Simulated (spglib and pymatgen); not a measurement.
## Gd(CoB)$_{2}$: one structure

Space group I4/mmm (No. 139); a = b = 3.5429 Å, c = 9.5613 Å, α = β = γ = 90.00°

```
atom  site  symmetry       x       y       z
----  ----  --------  ------  ------  ------
Gd      2a     4/mmm  0.0000  0.0000  0.0000
Co      4d      -4m2  0.0000  0.5000  0.2500
B       4e       4mm  0.0000  0.0000  0.3423
```

Problem. Which lines does a powder of this crystal give with Cu Kα radiation (λ = 1.54184 Å)?

Solution. Simulated powder pattern, Cu Kα, λ = 1.54184 Å (kinematic, ideal powder, no thermal factors, no anomalous dispersion; the 30 strongest lines at most, above 1 %, up to 2θ = 90°):

| 2θ (°) | I/Imax (%) | hkl |
|---|---|---|
| 26.84 | 84 | (101) |
| 35.85 | 2.1 | (110) |
| 37.63 | 30 | (004) |
| 37.97 | 47 | (103) |
| 40.66 | 100 | (112) |
| 51.60 | 28 | (200) |
| 54.53 | 13 | (105) |
| 59.10 | 20 | (211) |
| 65.60 | 23 | (204) |
| 65.83 | 18 | (213) |
| 69.97 | 22 | (116) |
| 74.44 | 4.8 | (107) |
| 75.97 | 8.5 | (220) |
| 78.38 | 9.1 | (215) |
| 80.34 | 3.3 | (008) |
| 82.26 | 3.9 | (301) |
| 88.03 | 10 | (224) |
| 88.24 | 4.3 | (303) |
| 89.94 | 20 | (312) |

Structure: Materials Project mp-610530, relaxed with DFT. Analysis: spglib and pymatgen, 0.01 Å.
